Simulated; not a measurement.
Worked example: self-consistent single point of TiB (P1, 8 atoms in the cell) in the unnamed code.

Method: PBE (plane waves, PAW; the unnamed code).

```
TiB
1.0
    4.37822     0.00000     0.00000
    0.00000     4.37822     0.00000
    0.00000     0.00000     4.37822
Ti B
4 4
Cartesian
  0.60398   0.48083   0.54284
  2.71425   1.50119   3.73883
  3.83551   2.83005   1.64290
  1.56715   3.80832   2.79176
  3.66143   3.72124   3.61991
  1.50573   2.95933   0.64816
  0.75519   1.48941   2.96799
  2.86962   0.72249   1.56050
```

Reference input (self-consistent single point, DFT, PBE, plane waves, default PAW files): basis.ecutwfc = 420 eV; kpoints.mp_grid.grid = 5 5 5; hamiltonian.xc = pbe; hamiltonian.pseudopotentials = {kind: paw} (the program's default PAW files); scf.occupations.method = fermi_dirac; scf.occupations.width = 0.1 eV. This run's input differs from it in these lines:

Input for the unnamed code:
```diff
@@ -16,3 +16,3 @@
 basis:
-  ecutwfc: 420.0
+  ecutwfc: 250.0
 kpoints:
```

Output, abridged:

```
SCF iter   1: F=—  HF=-10614.467314 eV  |F-HF|=—  |Δ(HF+E_count)|=         —  Δρ=2.07e-2  dr2=1.18e-1  ethr=1.77e-3  ⟨swp⟩=4.0  Hψ=9120  notcnv=0
all-band conjugate gradients solve this SCF's bands
preconditioner: auto → Kerker (q_TF=auto, 2.580 Å⁻¹)
SCF iter   2: F=—  HF=-10614.368433 eV  |F-HF|=—  |Δ(HF+E_count)|=   9.89e-2  Δρ=1.01e-2  dr2=4.87e-2  ethr=1.97e-4  ⟨swp⟩=2.0  Hψ=5292  notcnv=0
SCF iter   3: F=—  HF=-10614.351055 eV  |F-HF|=—  |Δ(HF+E_count)|=   1.74e-2  Δρ=2.22e-3  dr2=4.12e-3  ethr=8.11e-5  ⟨swp⟩=2.3  Hψ=4663  notcnv=0
SCF iter   4: F=—  HF=-10614.350319 eV  |F-HF|=—  |Δ(HF+E_count)|=   7.35e-4  Δρ=5.38e-4  dr2=2.31e-4  ethr=6.86e-6  ⟨swp⟩=2.0  Hψ=3150  notcnv=0
SCF iter   5: F=—  HF=-10614.350302 eV  |F-HF|=—  |Δ(HF+E_count)|=   1.76e-5  Δρ=1.08e-4  dr2=1.11e-5  ethr=3.84e-7  ⟨swp⟩=2.0  Hψ=3029  notcnv=0
SCF iter   6: F=—  HF=-10614.350376 eV  |F-HF|=—  |Δ(HF+E_count)|=   7.37e-5  Δρ=2.39e-5  dr2=4.09e-7  ethr=1.85e-8  ⟨swp⟩=2.3  Hψ=4027  notcnv=0
SCF iter   7: F=-10614.350376 eV  HF=-10614.350376 eV  |F-HF|=6.94e-9  |Δ(HF+E_count)|=   3.40e-9  Δρ=5.98e-6  dr2=2.25e-8  ethr=1.67e-10  ⟨swp⟩=4.4  Hψ=7212  notcnv=0
SCF 1 converged in 7 iterations: F = -10614.350376 eV  dr2 = 2.25e-8
Free energy (F): -10614.350376 eV
Internal energy: -10614.078801 eV  (E = F + TS)
E sigma→0 (E₀):  -10614.214588 eV
Entropy (-TS):   -0.271575 eV (-33.947 meV/atom)
Fermi energy:    14.246434 eV
--- Forces (eV/Å), atoms counted from 1 ---
  atom   1  Ti     0.14778197     3.20609618     2.34249077
  atom   2  Ti     2.80464070     0.51855289     0.25184443
  atom   3  Ti    -1.86449603    -0.50945538    -2.03004337
  atom   4  Ti    -0.71343323    -2.64396989     0.77672240
  atom   5  B     -0.26893909    -0.46657675     0.16496448
  atom   6  B      0.77065671    -1.09343622    -0.41109277
  atom   7  B     -1.10710864     0.74114213    -0.75342218
  atom   8  B      0.23089598     0.24764988    -0.34145803
--- Stress (GPa, compression-positive) ---
       27.853203       0.540300      -0.406256
        0.540296      27.332265       0.473297
       -0.406256       0.473299      27.628915
  P = ⅓ Tr σ = 27.6048 GPa (276.048 kbar)
  The stress holds the Pulay correction. Without it, at fixed plane waves, as pw.x and ABINIT print it: P = -27.0099 GPa
```

The run converged in 7 iterations. Against the reference run the free energy rises by 596 meV/atom, the pressure goes from 25.15 to 27.60 GPa and the largest force moves little (3.966 to 3.973 eV/Å).

The starting cell was generated: these elements placed on a structure prototype, without a prior relaxation; it need not be a known phase or ordering of this composition. Its atoms were displaced at random. Spin polarisation is off. Forces in this geometry exceed 1 eV/Å. The unnamed code's pressure includes its estimate of the finite-basis (Pulay) stress. Without the estimate this run gives -27.01 GPa. The cutoff lies below the one recommended for these files.
